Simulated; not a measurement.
Several starts with the same atoms were relaxed. [Al(Me)3]+. Multiplicity 2 throughout.

Atoms are numbered as in this geometry, which each start damages in one way:

```xyz
13

Al    -0.0080     0.0022     0.0039
C     -1.4009    -1.4198    -0.1546
H     -1.1353    -2.1802    -0.8964
H     -2.3739    -1.0209    -0.4616
H     -1.5584    -1.9575     0.7867
C     -0.1679     1.6914    -1.0487
H      0.6170     1.7824    -1.8069
H     -0.0843     2.5866    -0.4229
H     -1.1232     1.7637    -1.5797
C      1.5608    -0.2684     1.2087
H      1.9816     0.6788     1.5633
H      2.3803    -0.7982     0.7118
H      1.3121    -0.8601     2.0964
```
Charge +1, spin multiplicity 2.

Level of theory: B3LYP (VWN5)/def2-TZVP, unrestricted.

```
                                          start  first stationary point                                                                                                         final structure  point group  ΔE (kcal/mol)
-  --------------------------------------------  ----------------------  ----------------------------------------------------------------------------------------------------------------------  -----------  -------------
A  every atom displaced at random, sigma 0.40 A                 minimum                                                              same bonds; against B: another conformation or arrangement           C1            0.0
B  every atom displaced at random, sigma 0.10 A                 minimum                                                                                                              same bonds           Cs            0.0
C            positions of Al1 and C10 exchanged                 minimum  unit of C3H7Al + H2 held by a long Al···H bond of 2.13 Å (total charge +1); an H2 unit (H–H 0.76 Å) sits side-on at Al           Cs           33.0
D                all coordinates scaled by 0.88       very flat minimum                                                              same bonds; against B: another conformation or arrangement           C1            0.0
E             positions of Al1 and C2 exchanged                 minimum  unit of C3H7Al + H2 held by a long Al···H bond of 2.13 Å (total charge +1); an H2 unit (H–H 0.76 Å) sits side-on at Al           Cs           33.0
```

ΔE is the electronic energy of the final structure above the lowest one found. Bonds are judged by distance (1.2 times the sum of covalent radii, 1.32 for bridging hydrogen, 1.5 where pieces are held stiffly; atoms across a flat four-ring of two O, N, S or halogen bridges, and doubly bridged s-block atoms, are not joined). A few starts can't show that the lowest structure is among them.
C, E: Which piece holds the charge and spin is not read from the run.
